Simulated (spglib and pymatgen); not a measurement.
This cell was written in a non-standard basis with a shifted origin.

```cif
data_Ni8Si4Zn12
_chemical_formula_sum 'Ni8 Si4 Zn12'
_space_group_name_H-M_alt 'P 1'
_space_group_IT_number 1
_cell_length_a 7.48921
_cell_length_b 7.48921
_cell_length_c 12.97169
_cell_angle_alpha 125.264
_cell_angle_beta 150.000
_cell_angle_gamma 60.000
loop_
_space_group_symop_operation_xyz
  'x, y, z'
loop_
_atom_site_label
_atom_site_type_symbol
_atom_site_fract_x
_atom_site_fract_y
_atom_site_fract_z
_atom_site_occupancy
Ni1 Ni 0.97035 0.69390 0.20934 1
Ni2 Ni 0.31555 0.61650 0.63194 1
Ni3 Ni 0.62515 0.03910 0.20934 1
Ni4 Ni 0.97035 0.96170 0.63194 1
Ni5 Ni 0.97035 0.61650 0.63194 1
Ni6 Ni 0.62515 0.61650 0.28674 1
Ni7 Ni 0.97035 0.03910 0.20934 1
Ni8 Ni 0.31555 0.03910 0.55454 1
Si1 Si 0.97035 0.82780 0.42064 1
Si2 Si 0.97035 0.32780 0.42064 1
Si3 Si 0.47035 0.82780 0.42064 1
Si4 Si 0.47035 0.82780 0.92064 1
Zn1 Zn 0.34425 0.26585 0.98259 1
Zn2 Zn 0.34425 0.63975 0.98259 1
Zn3 Zn 0.34425 0.38975 0.23259 1
Zn4 Zn 0.59645 0.63975 0.60869 1
Zn5 Zn 0.59645 0.26585 0.60869 1
Zn6 Zn 0.97035 0.26585 0.60869 1
Zn7 Zn 0.97035 0.38975 0.23259 1
Zn8 Zn 0.59645 0.38975 0.85869 1
Zn9 Zn 0.97035 0.01585 0.85869 1
Zn10 Zn 0.59645 0.01585 0.85869 1
Zn11 Zn 0.34425 0.01585 0.23259 1
Zn12 Zn 0.97035 0.63975 0.98259 1
```

Find the space group, the conventional cell and the occupied Wyckoff positions.

Cubic, point group m-3m, Pearson symbol cF96; the primitive cell holds 24 atoms. Sites, in one of the equivalent choices of origin:

Space group Fd-3m, origin choice 1 (No. 227); a = 10.591 Å, b = 10.591 Å, c = 10.591 Å, α = 90.00°, β = 90.00°, γ = 90.00°

| atom | site | symmetry | x | y | z |
|---|---|---|---|---|---|
| Zn | 48f | 2.mm | 0.0000 | 0.0000 | 0.3131 |
| Si | 16c | .-3m | 0.1250 | 0.1250 | 0.1250 |
| Ni | 32e | .3m | 0.3363 | 0.3363 | 0.3363 |

Coordinates from mp-17260 of the Materials Project (computed, not measured). By spglib and pymatgen, symprec 0.01 Å.
